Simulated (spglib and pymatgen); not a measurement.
YAlGeO₅ structure problem

An unreduced description of a crystal follows.

```cif
data_Al4Ge4O20Y4
_chemical_formula_sum 'Al4 Ge4 O20 Y4'
_space_group_name_H-M_alt 'P 1'
_space_group_IT_number 1
_cell_length_a 9.26720
_cell_length_b 11.16135
_cell_length_c 12.52100
_cell_angle_alpha 82.925
_cell_angle_beta 137.743
_cell_angle_gamma 58.736
loop_
_space_group_symop_operation_xyz
  'x, y, z'
loop_
_atom_site_label
_atom_site_type_symbol
_atom_site_fract_x
_atom_site_fract_y
_atom_site_fract_z
_atom_site_occupancy
Al1 Al 0.32535 0.20057 0.41780 1
Al2 Al 0.32707 0.69971 0.91866 1
Al3 Al 0.32707 0.19971 0.91866 1
Al4 Al 0.32535 0.70057 0.41780 1
Ge1 Ge 0.30220 0.32989 0.14422 1
Ge2 Ge 0.59072 0.82989 0.43274 1
Ge3 Ge 0.35022 0.57039 0.19224 1
Ge4 Ge 0.06170 0.07039 0.90372 1
O1 O 0.01441 0.80258 0.10317 1
O2 O 0.91071 0.29673 0.75273 1
O3 O 0.22581 0.09118 0.31457 1
O4 O 0.21277 0.59770 0.80805 1
O5 O 0.43965 0.30258 0.52841 1
O6 O 0.04853 0.79673 0.89055 1
O7 O 0.42661 0.80910 0.02189 1
O8 O 0.65105 0.59118 0.73981 1
O9 O 0.71858 0.11101 0.06060 1
O10 O 0.04032 0.28927 0.38234 1
O11 O 0.75591 0.23529 0.38308 1
O12 O 0.89651 0.16499 0.95338 1
O13 O 0.93384 0.78927 0.27586 1
O14 O 0.89651 0.66499 0.95338 1
O15 O 0.61210 0.61101 0.95412 1
O16 O 0.63801 0.09770 0.23329 1
O17 O 0.75591 0.73529 0.38308 1
O18 O 0.74171 0.60355 0.58373 1
O19 O 0.60389 0.10355 0.44591 1
O20 O 0.00137 0.30910 0.59665 1
Y1 Y 0.35736 0.59289 0.69938 1
Y2 Y 0.29506 0.30739 0.63708 1
Y3 Y 0.64286 0.80739 0.98488 1
Y4 Y 0.00956 0.09289 0.35158 1
```

Task: What is the symmetry of this crystal? Give space group, standard cell and sites.

Result: Orthorhombic, point group mmm, Pearson symbol oP32; the primitive cell holds 32 atoms. Sites, in one of the equivalent choices of origin:

Space group Pbam (No. 55); a = 7.327 Å, b = 8.420 Å, c = 5.674 Å, α = β = γ = 90.00°

| atom | site | symmetry | x | y | z |
|---|---|---|---|---|---|
| Y | 4g | ..m | 0.3573 | 0.3261 | 0.0000 |
| Al | 4f | ..2 | 0.0000 | 0.5000 | 0.2496 |
| Ge | 4h | ..m | 0.1202 | 0.1443 | 0.5000 |
| O | 4g | ..m | 0.3391 | 0.0532 | 0.0000 |
| O | 4h | ..m | 0.3466 | 0.0689 | 0.5000 |
| O | 8i | 1 | 0.1057 | 0.2874 | 0.2533 |
| O | 4e | ..2 | 0.0000 | 0.0000 | 0.2852 |

Coordinates from mp-540905 of the Materials Project (computed, not measured). Analysis: spglib and pymatgen, 0.01 Å.
